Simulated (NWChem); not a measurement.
C2H8OSi; SMILES OCC[SiH3]

```xyz
12

O      0.0501    -2.4142    -0.0776
C     -0.4794    -1.1204     0.0333
C      0.5819    -0.0289    -0.0154
Si    -0.0777     1.7412    -0.0133
H      0.6453    -2.5553     0.6661
H     -1.1744    -1.0053    -0.8146
H     -1.0903    -1.0074     0.9529
H      1.2017    -0.1674    -0.9181
H      1.2662    -0.1269     0.8479
H     -0.8780     2.0070     1.2230
H      1.0599     2.7092    -0.0587
H     -0.9575     1.9782    -1.1996
```
Atoms are numbered in this order, from 1.

Program: NWChem. All runs use the structure optimised with PBE0/def2-SVP. Hybrids' shares of exact exchange are those that their runs print; pure functionals count as 0. The functionals differ in more than this share.

```csv
row,share of exact exchange,orbital gap (eV)
PBE/def2-TZVP,0.00,6.03
TPSSh/def2-TZVP,0.10,withheld
B3LYP/def2-TZVP,0.20,7.93
PBE0/def2-TZVP,0.25,8.45
```

Question: Fit a straight line of the last column on the one before it, predict the withheld value, and compare with the run.

Answer: 
1. Means of the 3 shown rows: x = 0.150, y = 7.470. Slope Σ(x − x̄)(y − ȳ)/Σ(x − x̄)² = 0.3370/0.03500 = 9.629; intercept 6.026.
2. The shown rows scatter about the line by 0.016 (root mean square); the largest residual is -0.02, at B3LYP/def2-TZVP.
3. At x = 0.10 (TPSSh/def2-TZVP; inside the shown range) the line gives 6.99.
4. The run gives 7.31, +0.32 from the line.
